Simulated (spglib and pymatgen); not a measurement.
```cif
data_Mn2Pd6
_chemical_formula_sum 'Mn2 Pd6'
_space_group_name_H-M_alt 'P63/mmc'
_space_group_IT_number 194
_space_group_name_Hall '-P 6c 2c'
_cell_length_a 5.53814
_cell_length_b 5.53814
_cell_length_c 4.50410
_cell_angle_alpha 90.000
_cell_angle_beta 90.000
_cell_angle_gamma 120.000
loop_
_atom_site_label
_atom_site_type_symbol
_atom_site_symmetry_multiplicity
_atom_site_Wyckoff_symbol
_atom_site_fract_x
_atom_site_fract_y
_atom_site_fract_z
_atom_site_occupancy
Mn1 Mn 2 d 0.66667 0.33333 0.25000 1
Pd1 Pd 6 h 0.16747 0.33494 0.25000 1
```

Q: Decompose the zone-centre vibrations into irreducible representations and say which are IR or Raman active.

A: Point group 6/mmm, 8 atoms in the primitive cell, 24 modes. Γ = A1g + A2g + 2B1g + E1g + 3E2g + 2A2u + B1u + B2u + 3E1u + E2u. Acoustic: A2u + E1u. IR active: A2u + 2E1u. Raman active: A1g + E1g + 3E2g. Silent: A2g + 2B1g + B1u + B2u + E2u. (Labels as in phonopy's character tables, standard setting.)

The structure is the DFT-relaxed one (GGA, GGA+U or r2SCAN) of Materials Project entry mp-1186013. (spglib and pymatgen; tolerance 0.01 Å.)
